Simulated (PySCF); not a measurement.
Gas-phase reaction: NH + 2 SiF3 + 2 H ⇌ SiF4.NH3 + SiF2

Energies from PySCF, thermal terms from the rigid-rotor harmonic-oscillator model, ideal gas at 1 bar. † marks an energy on the PBE0/def2-TZVP geometry and frequencies; other levels use their own. MP2 freezes the core. 6-31G* has spherical d functions here. Open shells (unrestricted): NH (multiplicity 3), SiF3 (multiplicity 2), H (multiplicity 2); the rest are closed-shell singlets. B3LYP is the form with VWN-RPA correlation. Adducts (SiF4.NH3) have no counterpoise correction, and HF, PBE, BLYP, B3LYP and PBE0 lack dispersion. SiF4.NH3: computed as isolated molecules; such fragments, hydroxides, amides, oligomers or adducts are transient or little studied in the gas. MP2 isn't extrapolated to the basis-set limit; its ΔH°(298 K) is -1072.6 kJ in def2-SVP and -1081.8 kJ in def2-TZVPP. The harmonic model lacks anharmonicity and excited electronic states, which grow with temperature; levels with a mode under 35 cm⁻¹ are left out. Internal rotation in SiF4.NH3 is treated as a harmonic vibration of one conformer, which makes the entropy rough.

```json
[
 {"level": "B3LYP/def2-TZVP†", "ΔE electronic, kJ": "-1144", "ΔH°(298 K), kJ": "-1074", "ΔS°(298 K), J/K": "-379", "ΔG°(800 K), kJ": "-764"},
 {"level": "HF/6-31G*", "ΔE electronic, kJ": "-827", "ΔH°(298 K), kJ": "-751", "ΔS°(298 K), J/K": "-378", "ΔG°(800 K), kJ": "-441"},
 {"level": "MP2/def2-SVP†", "ΔE electronic, kJ": "-1143", "ΔH°(298 K), kJ": "-1073", "ΔS°(298 K), J/K": "-379", "ΔG°(800 K), kJ": "-762"},
 {"level": "PBE0/def2-TZVP", "ΔE electronic, kJ": "-1130", "ΔH°(298 K), kJ": "-1060", "ΔS°(298 K), J/K": "-379", "ΔG°(800 K), kJ": "-750"},
 {"level": "r2SCAN/def2-TZVP†", "ΔE electronic, kJ": "-1118", "ΔH°(298 K), kJ": "-1048", "ΔS°(298 K), J/K": "-379", "ΔG°(800 K), kJ": "-738"},
 {"level": "LDA/def2-TZVP†", "ΔE electronic, kJ": "-1326", "ΔH°(298 K), kJ": "-1256", "ΔS°(298 K), J/K": "-379", "ΔG°(800 K), kJ": "-946"}
]
```
ΔH° is lowest at LDA/def2-TZVP† and highest at HF/6-31G*. No reference value is set beside these.
